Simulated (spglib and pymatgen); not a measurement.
An unreduced description of a crystal follows.

```
CELL_PARAMETERS angstrom
      5.10420    -8.84073     5.78175
      5.10420    -8.84073     0.00000
     10.20840     0.00000     0.00000
ATOMIC_POSITIONS crystal
  Ce 0.54997 0.36943 0.18781
  Ce 0.04997 0.99320 0.83174
  Ce 0.04997 0.10173 0.31158
  Ce 0.54997 0.95780 0.07928
  Ce 0.54997 0.84927 0.59944
  Ce 0.04997 0.58157 0.72321
  Cu 0.07338 0.20209 0.95551
  Cu 0.57338 0.70209 0.95551
  S  0.06197 0.29954 0.70520
  S  0.56197 0.54923 0.86947
  S  0.56197 0.96381 0.79124
  S  0.32185 0.54156 0.47985
  S  0.06197 0.37777 0.04155
  S  0.82185 0.56590 0.36757
  S  0.32929 0.27951 0.28884
  S  0.82929 0.11285 0.62217
  S  0.82185 0.92928 0.06779
  S  0.56197 0.62746 0.20582
  S  0.06197 0.96319 0.11978
  S  0.82185 0.86568 0.43117
  S  0.32185 0.47796 0.84323
  S  0.32185 0.84134 0.54345
  Si 0.96391 0.64489 0.28884
  Si 0.46391 0.47823 0.62217
```

Determine the space group and list the independent atoms.

Hexagonal, point group 6, Pearson symbol hP24; the primitive cell holds 24 atoms. Sites, in one of the equivalent choices of origin:

Space group P6₃ (No. 173); a = b = 10.208 Å, c = 5.782 Å, α = β = 90.00°, γ = 120.00°

| atom | site | symmetry | x | y | z |
|---|---|---|---|---|---|
| Ce | 6c | 1 | 0.3561 | 0.1238 | 0.2505 |
| Si | 2b | 3.. | 0.3333 | 0.6667 | 0.1644 |
| Cu | 2a | 3.. | 0.0000 | 0.0000 | 0.2739 |
| S | 6c | 1 | 0.1643 | 0.2503 | 0.2625 |
| S | 6c | 1 | 0.1123 | 0.5243 | 0.0224 |
| S | 2b | 3.. | 0.6667 | 0.3333 | 0.0298 |

Coordinates from mp-558375 of the Materials Project (computed, not measured). By spglib and pymatgen, symprec 0.01 Å.
